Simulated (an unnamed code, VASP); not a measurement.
## Te in two plane-wave programs

One calculation is typed for both programs; each brings its own data sets and cutoff. How far apart do they land? The cell comes out of the VASP series on this material, whose earlier steps may have relaxed, scaled or displaced it; both programs get it as it stands.

Calculated with the unnamed code; plane waves, with VASP 6.6.1 beside it; band structure at r2SCAN with rVV10, single point at r2SCAN with rVV10 and band structure at r2SCAN with rVV10, spin-orbit coupling.

## (1) The structure

It takes space group P3_121 (No. 152, trigonal). Conventional cell: a = 4.483 Å, b = 4.483 Å, c = 5.945 Å, α = 90.00°, β = 90.00°, γ = 120.00°. Te has 2 Te at 2.85 Å nearest.

## (2) the unnamed code: band structure, r2SCAN with rVV10

The unnamed code runs on its default PAW (the set named soft_2) files.

The same path points are solved in both programs, so levels can be compared one by one.

File input.yaml:

```yaml
crystal:
  lattice:
    - [4.4833029524, 0.0, 0.0]
    - [-2.2416514762, 3.8826542496, 0.0]
    - [0.0, 0.0, 5.9449296644]
  atoms:
    - { symbol: Te, position: [0.2646617998, 0.0, 0.3333333333] }
    - { symbol: Te, position: [0.0, 0.2646617998, 0.6666666667] }
    - { symbol: Te, position: [0.7353382002, 0.7353382002, 0.0] }
hamiltonian:
  xc: r2scan
  pseudopotentials: { kind: paw }
  dispersion: rvv10
kpoints:
  mp_grid: { grid: [6, 6, 4] }
  band_path:
    path:
      - [0.0, 0.0, 0.0]
      - [0.13333, 0.0, 0.0]
      - [0.3, 0.0, 0.0]
      - [0.46667, 0.0, 0.0]
      - [0.46667, 0.06667, 0.0]
      - [0.41111, 0.17778, 0.0]
      - [0.35556, 0.28889, 0.0]
      - [0.28889, 0.28889, 0.0]
      - [0.17778, 0.17778, 0.0]
      - [0.06667, 0.06667, 0.0]
      - [0.0, 0.0, 0.03333]
      - [0.0, 0.0, 0.2]
      - [0.0, 0.0, 0.36667]
      - [0.0, 0.0, 0.5]
      - [0.16667, 0.0, 0.5]
      - [0.3, 0.0, 0.5]
      - [0.46667, 0.0, 0.5]
      - [0.46667, 0.06667, 0.5]
      - [0.41111, 0.17778, 0.5]
      - [0.35556, 0.28889, 0.5]
      - [0.33333, 0.33333, 0.5]
      - [0.28889, 0.28889, 0.5]
      - [0.17778, 0.17778, 0.5]
      - [0.06667, 0.06667, 0.5]
      - [0.5, 0.0, 0.46667]
      - [0.5, 0.0, 0.3]
      - [0.5, 0.0, 0.13333]
      - [0.33333, 0.33333, 0.0]
      - [0.33333, 0.33333, 0.16667]
      - [0.33333, 0.33333, 0.33333]
      - [0.33333, 0.33333, 0.46667]
      - [0.33333, 0.33333, 0.5]
    npoints: 1
scf:
  occupations: { method: gaussian, width: 0.05 }
  n_extra_bands: 7
output:
  forces: true
  stress: true
  eigenvalues: true
```

Command:

```bash
> dft run input.yaml --threads 2 --pin off --max-ram 4608MiB --backend cpu --events-out ev --progress --plain --runs-dir out
```

Numbers of over 12 decimals in the logs are rounded to 6 here.

The program printed:

```text
scf.n_extra_bands = 7 over 24 filled bands (N_el = 48.0): the run solves 31 bands
Engine: dft, aarch64-unknown-linux-gnu
Pseudopotentials: kind: paw
Pseudopotential: Te, paw, valence charge 16, recommended cutoff 500 eV (meta_gga), Te.paw
Functional definition: r2SCAN+rVV10
  parameter k0 = 0.174
  parameter k1 = 0.065
  parameter a1 = 4.9479
  exchange = r2scan_x(k0 = k0, k1 = k1, a1 = a1)
  correlation = r2scan_c + rvv10(11.95, 0.0093)
Crystal: 3 atoms, lattice volume = 103.484 Å³
Basis set: ecut = 500 eV, 2655 PW (Γ), exchange–correlation on 160×160×200 points (64 copies of the dense FFT grid, shifted against one another)
Bands: 31, of which v1, the nominal top of the filled ones, is band 24 counted from 1 (23 counted from 0)
Symmetry: 6 space group operations
Space group: P3121 (ITA 152), of the structure as read, at distance tolerance 4.7e-5 Å
k-points: 24 of 144 (time reversal used)
Non-local potential: Te, projectors of the file, l = 0: 2, l = 1: 2, l = 2: 2, l = 3: 2
PAW form: soft (Blöchl's): semilocal exchange-correlation on the pseudo side does not see the compensation charge
rVV10 density: all electrons in the spheres
PAW frozen core: Te, regenerated for the run's functional (the file was generated under x = pbe(κ = 0.804, μ = 0.219515), c = pbe(β = 0.066725))
PAW one-centre angular grid: Te, 590 points (default); XC on 160 Gauss nodes
Initial density: superposition of atomic densities (neutral atoms: chi_scale 0, normalization atom), corrected by the library's trained network
Initial wavefunctions: pseudopotential atomic-orbital guess
Functional: x = r2scan, c = r2scan + rvv10(b = 11.95, C = 0.0093); τ floored in thin density (d = 2e-4 eV/Å³)
SCF iter   1: F=—  HF=-20978.424576 eV  |F-HF|=—  |Δ(HF+E_count)|=         —  Δρ=3.29e-3  dr2=1.01e-2  dr2_τ=2.82e-3  ethr=1.77e-3  ⟨swp⟩=8.2  Hψ=3699  notcnv=0  defer=1
preconditioner: auto → Resta (q_TF=auto, 2.400 Å⁻¹)  ε∞=3.2  [insulator: Δε(μ)=0.352 eV  Ē_g=10.325 eV  σ=0.050 eV  W_gap=1.00  n_scr=22 (ndim 8)  ℏωp=15.5 eV  f_vac=0.030  D(μ)=0.00/eV (n_scr^D=0)  ε∞_Penn≈3.2]
SCF iter   2: F=—  HF=-20978.434891 eV  |F-HF|=—  |Δ(HF+E_count)|=   1.03e-2  Δρ=1.89e-3  dr2=2.63e-3  dr2_τ=4.44e-5  ethr=2.10e-5  ⟨swp⟩=2.2  Hψ=1300  notcnv=0  defer=54
SCF iter   3: F=—  HF=-20978.435929 eV  |F-HF|=—  |Δ(HF+E_count)|=   1.04e-3  Δρ=4.94e-4  dr2=1.41e-4  dr2_τ=1.46e-5  ethr=5.48e-6  ⟨swp⟩=2.0  Hψ=1379  notcnv=0  defer=54
SCF iter   4: F=—  HF=-20978.435906 eV  |F-HF|=—  |Δ(HF+E_count)|=   2.31e-5  Δρ=1.49e-4  dr2=1.35e-5  dr2_τ=2.86e-7  ethr=2.93e-7  ⟨swp⟩=2.0  Hψ=1266  notcnv=0  defer=54
SCF iter   5: F=—  HF=-20978.435929 eV  |F-HF|=—  |Δ(HF+E_count)|=   2.22e-5  Δρ=2.24e-5  dr2=4.23e-7  dr2_τ=1.74e-8  ethr=2.80e-8  ⟨swp⟩=3.0  Hψ=1280  notcnv=0  defer=54
SCF iter   6: F=-20978.435929 eV  HF=-20978.435929 eV  |F-HF|=1.53e-8  |Δ(HF+E_count)|=   6.14e-7  Δρ=6.61e-6  dr2=5.01e-8  dr2_τ=2.24e-9  ethr=2.08e-10  ⟨swp⟩=10.9  Hψ=3678  notcnv=0
SCF 1 converged in 6 iterations: F = -20978.435929 eV  dr2 = 5.01e-8
  greatest PAW one-centre occupation: 0.997 electrons in one spin orbital (limit 2), on the Te atom at site 1 (counted from 0), in its partial waves of l = 2
NSCF: frozen V_eff on 32 k-points
SCF converged after 6 iterations
Free energy (F): -20978.435929 eV
Harris-Foulkes:  -20978.435929 eV  (|F-HF|=1.53e-8)
Internal energy: -20978.435929 eV  (E = F + TS)
E sigma→0 (E₀):  -20978.435929 eV
Fermi energy:    8.511663 eV
--- Per-component energies (eV) ---
  E_band       = -847.440490
  E_kinetic    = 538.566141
  E_local      = -3877.829387  (includes V_loc(G=0)·N_el)
  E_nonlocal   = -931.674560
  E_hartree    = 2454.066990
  E_xc         = -338.206284
  E_vxc        = -332.341676  (∫ρ·V_xc dr)
  E_paw        = -14058.400011  (= ΣΔE_a)
  E_vpaw       = -1172.747862  (= ΣTr[D̂ρ^β])
  E_aug_tail   = 0.000049  (compensation charges beyond the density's cutoff)
  E_vtau       = 20.461713  (kinetic-family band-sum trace: ∫τ·v_τ [+ j·A + Jᵃ·Aᵃ] dr)
  E_ewald      = -4765.813434
  E_core_change = 0.854566  (= ΣΔE_core)
  E_smearing   = -0.000000  (= −TS)
  E_closure    = 0.000000  (closes the sum)
  Σ components = -20978.435929   (vs F -20978.435929, Δ=0.00e0)
--- Forces (eV/Å), atoms counted from 1 ---
  atom   1  Te    -0.04093594     0.00000000    -0.00000000
  atom   2  Te     0.02046797    -0.03545157    -0.00000000
  atom   3  Te     0.02046797     0.03545157     0.00000000
  max |Σ_I F_I| component: 6.94e-18 eV/Å
--- Stress (GPa, compression-positive) ---
       -0.215367       0.000000      -0.000000
        0.000000      -0.215367       0.000000
        0.000000       0.000000      -0.293546
  P = ⅓ Tr σ = -0.2414 GPa (-2.414 kbar)
--- Band table (eV; the first three rows and the last of 24) ---
  k-point 0: bands = [... 20 lower, 5.4661, 6.6301, 6.6301, 7.5082, 9.4821, 9.4821, 10.1166, 13.6852, ... 3 higher]
  k-point 1: bands = [... 20 lower, 5.7161, 6.7735, 6.8456, 7.4509, 9.1788, 9.2035, 9.6440, 13.1587, ... 3 higher]
  k-point 2: bands = [... 20 lower, 5.5561, 6.9134, 7.2347, 7.2347, 8.9495, 9.0848, 9.0848, 12.7910, ... 3 higher]
  k-point 23: bands = [... 20 lower, 3.2183, 7.2640, 8.3263, 8.3263, 8.6924, 9.8966, 9.8966, 14.5979, ... 3 higher]
```

Elapsed: 37 s, on 2 threads of Arm Neoverse N1, shared host; peak memory 0.67 GiB; 74 s of CPU time.

## (3) VASP: band structure, r2SCAN with rVV10

The same cell, functional, mesh and smearing now go to VASP, with its own data sets and cutoff.

Lines of VASP's logs that name or quote its potential files are left out.

File INCAR:

```
SYSTEM = Te
PREC = Accurate
ENCUT = 400
EDIFF = 1E-06
NELM = 100
ISMEAR = 0
SIGMA = 0.05
LREAL = .FALSE.
ALGO = Normal
METAGGA = R2SCAN
LUSE_VDW = .TRUE.
IVDW_NL = 2
BPARAM = 11.95
CPARAM = 0.0093
LASPH = .TRUE.
NBANDS = 22
LORBIT = 11
LWAVE = .FALSE.
LCHARG = .FALSE.
KPAR = 2
```

File POSCAR:

```
Te
1.0
    4.4833029524      0.0000000000      0.0000000000
   -2.2416514762      3.8826542496      0.0000000000
    0.0000000000      0.0000000000      5.9449296644
Te
3
Direct
    0.2646617998      0.0000000000      0.3333333333
    0.0000000000      0.2646617998      0.6666666667
    0.7353382002      0.7353382002      0.0000000000
```

File KPOINTS:

```
Automatic mesh
0
Gamma
6 6 4
0 0 0
```

File KPOINTS_OPT:

```
Line mode
16
Line-mode
Reciprocal
  0.00000000   0.00000000   0.00000000 GAMMA
  0.50000000   0.00000000   0.00000000 M

  0.50000000   0.00000000   0.00000000 M
  0.33333333   0.33333333   0.00000000 K

  0.33333333   0.33333333   0.00000000 K
  0.00000000   0.00000000   0.00000000 GAMMA

  0.00000000   0.00000000   0.00000000 GAMMA
  0.00000000   0.00000000   0.50000000 A

  0.00000000   0.00000000   0.50000000 A
  0.50000000   0.00000000   0.50000000 L

  0.50000000   0.00000000   0.50000000 L
  0.33333333   0.33333333   0.50000000 H

  0.33333333   0.33333333   0.50000000 H
  0.00000000   0.00000000   0.50000000 A

  0.50000000   0.00000000   0.50000000 L
  0.50000000   0.00000000   0.00000000 M

  0.33333333   0.33333333   0.00000000 K
  0.33333333   0.33333333   0.50000000 H
```

Potentials, in the order of the species: Te (PBE family, release 64).

Command:

```bash
> mpirun -np 2 vasp_std
```

The program printed:

```text
[banner, memory and clock lines left out]
running    2 mpi-ranks, on    1 nodes
 distrk:  each k-point on    1 cores,    2 groups
 distr:  one band on    1 cores,    1 groups

 POSCAR found type information on POSCAR Te
 POSCAR found :  1 types and       3 ions
|                                                                             |
|               ----> ADVICE to this user running VASP <----                  |
|                                                                             |
|     You have switched on vdW-DFT.                                           |
|     This routine was written and supplied by Jiri Klimes. We recommend      |
|     that you carefully read and cite the following publications:            |
|       J. Klimes, D.R. Bowler, A. Michelides                                 |
|          J. Phys.: Cond Matt. 22 022201 (2010)                              |
|       J. Klimes, D.R. Bowler, A. Michelides                                 |
|          Phys. Rev. B. 83, 195131 (2011)                                    |
|     and references therein.                                                 |
|                                                                             |

|                                                                             |
|               ----> ADVICE to this user running VASP <----                  |
|                                                                             |
|     You enforced a specific xc type in the INCAR file but a different       |
|     [... a line on the potential file left out ...]
|     I HOPE YOU KNOW WHAT YOU ARE DOING!                                     |
|                                                                             |

 LDA part: xc-table for (None), standard interpolation
 POSCAR, INCAR and KPOINTS ok, starting setup
 FFT: planning ... GRIDC
 FFT: planning ... GRID_SOFT
 FFT: planning ... GRID
 WAVECAR not read
 entering main loop
       N       E                     dE             d eps       ncg     rms          rms(c)
Total rVV10 correction in eV:      0.4842237    27.8910393
Total rVV10 correction in eV:      0.4842237    27.8910393
DAV:   1    -0.868547140734E+01   -0.86855E+01   -0.54339E+03  1056   0.545E+02
DAV:   2    -0.747755614425E+02   -0.66090E+02   -0.62645E+02  1374   0.104E+02
DAV:   3    -0.787642067567E+02   -0.39886E+01   -0.39502E+01  1310   0.260E+01
DAV:   4    -0.788229423751E+02   -0.58736E-01   -0.58728E-01  1298   0.379E+00
DAV:   5    -0.788242950611E+02   -0.13527E-02   -0.13527E-02  1310   0.556E-01    0.995E+00
Total rVV10 correction in eV:      0.4823078    27.8910391
Total rVV10 correction in eV:      0.4823078    27.8910391
DAV:   6    -0.757167064503E+02    0.31076E+01   -0.39043E-01  1128   0.348E+00    0.721E+00
Total rVV10 correction in eV:      0.4920478    27.8910391
Total rVV10 correction in eV:      0.4920478    27.8910391
DAV:   7    -0.757388779853E+02   -0.22172E-01   -0.69031E-02  1350   0.139E+00    0.202E+00
Total rVV10 correction in eV:      0.4895868    27.8910391
Total rVV10 correction in eV:      0.4895868    27.8910391
DAV:   8    -0.757361724159E+02    0.27056E-02   -0.10114E-02  1206   0.481E-01    0.120E-01
Total rVV10 correction in eV:      0.4898307    27.8910391
Total rVV10 correction in eV:      0.4898307    27.8910391
DAV:   9    -0.757362641826E+02   -0.91767E-04   -0.53298E-04  1336   0.106E-01    0.827E-02
Total rVV10 correction in eV:      0.4903827    27.8910391
Total rVV10 correction in eV:      0.4903827    27.8910391
DAV:  10    -0.757363959672E+02   -0.13178E-03   -0.14462E-04  1196   0.619E-02    0.245E-02
Total rVV10 correction in eV:      0.4905991    27.8910391
Total rVV10 correction in eV:      0.4905991    27.8910391
DAV:  11    -0.757364122652E+02   -0.16298E-04   -0.22413E-05  1290   0.242E-02    0.982E-03
Total rVV10 correction in eV:      0.4906055    27.8910391
Total rVV10 correction in eV:      0.4906055    27.8910391
DAV:  12    -0.757364113044E+02    0.96078E-06   -0.13524E-06  1010   0.611E-03
Total rVV10 correction in eV:      0.4906082    27.8910391
Total rVV10 correction in eV:      0.4906082    27.8910391
Total rVV10 correction in eV:      0.4906101    27.8910391
Total rVV10 correction in eV:      0.4906101    27.8910391
   1 F= -.75736411E+02 E0= -.75736411E+02  d E =-.137962E-07
 Start KPOINTS_OPT (optional k-point list driver)
k-point batch [1-24\144]
       N       E                     dE             ncg
DAV:   1     0.167056890902E+04   -0.50271E+04     1056
DAV:   2     0.206252051469E+02   -0.16499E+04     1360
DAV:   3    -0.807963324204E+02   -0.10142E+03     1278
DAV:   4    -0.824625315334E+02   -0.16662E+01     1320
DAV:   5    -0.825029743163E+02   -0.40443E-01     1368
DAV:   6    -0.825048775828E+02   -0.19033E-02     1466
DAV:   7    -0.825048939620E+02   -0.16379E-04     1324
DAV:   8    -0.825048946894E+02   -0.72732E-06      932
[...]
k-point batch [121-144\144]
       N       E                     dE             ncg
DAV:   1     0.148903855039E+04   -0.94680E+04     1056
DAV:   2    -0.900279437848E+02   -0.15791E+04     1426
DAV:   3    -0.176979380679E+03   -0.86951E+02     1340
DAV:   4    -0.178453246363E+03   -0.14739E+01     1342
DAV:   5    -0.178483941782E+03   -0.30695E-01     1410
DAV:   6    -0.178485316623E+03   -0.13748E-02     1394
DAV:   7    -0.178485357346E+03   -0.40723E-04     1354
DAV:   8    -0.178485359398E+03   -0.20515E-05      964
DAV:   9    -0.178485359490E+03   -0.92035E-07      936
```

From OUTCAR (step 3):

```text
ion  position               nearest neighbor table
   1  0.265  0.000  0.333-   3 2.85   2 2.85   3 3.51   3 3.51   2 3.51   2 3.51
   2  0.000  0.265  0.667-   3 2.85   1 2.85   3 3.51   3 3.51   1 3.51   1 3.51
   3  0.735  0.735  0.000-   2 2.85   1 2.85   1 3.51   2 3.51   2 3.51   1 3.51

  LATTYP: Found a hexagonal cell.
 ALAT       =     4.4833029524
 C/A-ratio  =     1.3260156022

 Subroutine GETGRP returns: Found  6 space group operations
 (whereof  2 operations were pure point group operations)

The static configuration has the point symmetry C_2 .
 The point group associated with its full space group is D_3 .

 Found     24 irreducible k-points:

   k-points           NKPTS =     24   k-points in BZ     NKDIM =     24   number of bands    NBANDS=     22

   dimension x,y,z NGX =    30 NGY =   30 NGZ =   40
   dimension x,y,z NGXF=    60 NGYF=   60 NGZF=   80

   ENCUT  =  400.0 eV  29.40 Ry    5.42 a.u.   7.31  7.31  9.69*2*pi/ulx,y,z

   NELECT =      18.0000    total number of electrons

 k-points in reciprocal lattice and weights: Automatic mesh
   0.00000000  0.00000000  0.00000000       0.007
   0.16666667  0.00000000  0.00000000       0.042
   0.33333333  0.00000000  0.00000000       0.042
   0.50000000 -0.00000000  0.00000000       0.021
   0.16666667  0.16666667  0.00000000       0.042
   0.33333333  0.16666667  0.00000000       0.083
   0.33333333  0.33333333  0.00000000       0.014
   0.00000000  0.00000000  0.25000000       0.014
   0.16666667  0.00000000  0.25000000       0.042
[...]
0.33333333  0.16666667  0.50000000       0.083
   0.33333333  0.33333333  0.50000000       0.014

 average (electrostatic) potential at core
       1 -94.2488       2 -94.2488       3 -94.2488

 E-fermi :   5.7444

 k-point     1 :       0.0000    0.0000    0.0000
  band No.  band energies     occupation
    ...
      5       2.7110      2.00000
      6       2.7110      2.00000
      7       3.8688      2.00000
      8       3.8688      2.00000
      9       4.7538      2.00000
     10       6.7128      0.00000
     11       6.7128      0.00000
     12       7.3613      0.00000
     13      10.8924      0.00000
     14      10.8924      0.00000
    ...

 k-point     2 :       0.1667    0.0000    0.0000
  band No.  band energies     occupation
    ...
      5       2.0007      2.00000
      6       2.3568      2.00000
      7       4.2719      2.00000
      8       4.6052      2.00000
      9       4.7622      2.00000
     10       6.5732      0.00000
     11       6.6650      0.00000
     12       7.2463      0.00000
     13      10.3337      0.00000
     14      10.9290      0.00000
    ...

 k-point     3 :       0.3333    0.0000    0.0000
  band No.  band energies     occupation
    ...
      5       1.2603      2.00000
      6       1.8837      2.00000
      7       3.1812      2.00000
      8       4.5228      2.00000
      9       4.7074      2.00000
     10       6.6376      0.00000
     11       6.8135      0.00000
     12       8.5399      0.00000
     13       9.3045      0.00000
     14      11.8942      0.00000
    ...

  Total       -0.0207732     -0.0207732     -0.0205034      0.0000000      0.0000000      0.0000000
  in kB       -0.3216185     -0.3216185     -0.3174413      0.0000000      0.0000000      0.0000000
  external PRESSURE =      -0.3202261 kB  Pullay stress =       0.0000000 kB

  energy-cutoff  :      400.00
  volume of cell :      103.48
      direct lattice vectors                 reciprocal lattice vectors
     4.483302952  0.000000000  0.000000000     0.223049839  0.128777884  0.000000000
    -2.241651476  3.882654250  0.000000000     0.000000000  0.257555769  0.000000000
     0.000000000  0.000000000  5.944929664     0.000000000  0.000000000  0.168210569

 POSITION                                       TOTAL-FORCE (eV/Angst)
 -----------------------------------------------------------------------------------
      1.18656      0.00000      1.98164        -0.003530      0.000000     -0.000000
     -0.59328      1.02759      3.96329         0.001765     -0.003057      0.000000
      1.64837      2.85506      0.00000         0.001765      0.003057     -0.000000
 -----------------------------------------------------------------------------------
    total drift:                                0.000000      0.000000      0.000000

  FREE ENERGIE OF THE ION-ELECTRON SYSTEM (eV)
  ---------------------------------------------------
  free  energy   TOTEN  =       -75.7364113044 eV

  energy  without entropy=      -75.7364112906  energy(sigma->0) =      -75.73641130

 total charge
# of ion       s       p       d       tot
------------------------------------------
    1        1.435   1.836   0.043   3.314
    2        1.435   1.836   0.043   3.314
    3        1.435   1.836   0.043   3.314
--------------------------------------------------
tot          4.304   5.508   0.130   9.942

[... 3 further parts left out ...]
```

Spin-orbit coupling is off here; with elements this heavy it splits and shifts levels by tenths of an eV or more.

[end of part 1 of 3]

[Lines on the potential files, build, host, timing and source positions are cut from VASP's logs without a mark.]

[Logs are printed without paths, hosts, clocks, repeated set-up lines and the standing remarks that a program may print on its own settings, such as how far it seeks lower states.]

[Hosts, paths, dates, database ids (printed as entryN), source tags and the programs' standing remarks are cut or masked in the printed files.]
